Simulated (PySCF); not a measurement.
Gas-phase reaction: 6 InF + O2 ⇌ 2 In2O + 2 InF3

Energies from PySCF, thermal terms from the rigid-rotor harmonic-oscillator model, ideal gas at 1 bar. † marks an energy on the PBE0/def2-TZVP geometry and frequencies. MP2 and CCSD(T) freeze the core. Open shells (unrestricted): O2 (multiplicity 3); the rest are closed-shell singlets. In: scalar-relativistic def2 core potential, no spin-orbit coupling. MP2 isn't extrapolated to the basis-set limit. CCSD(T) isn't extrapolated to the basis-set limit. Warning, large T1 diagnostic: In2O (CCSD(T)/def2-TZVPP†).

CCSD(T)/def2-TZVPP† gives ΔH°(298 K) = -266 kJ.

What do PBE0/def2-SVP†, MP2/def2-TZVPP†, CCSD(T)/def2-SVP† give?

PBE0/def2-SVP†: -172 kJ; MP2/def2-TZVPP†: -307 kJ; CCSD(T)/def2-SVP†: -265 kJ. For scale, ΔH°(298 K) is -266 kJ at this level, -236 kJ at ωB97M-V/def2-TZVP†, and runs from -354 to 76 kJ over the 18 levels computed.
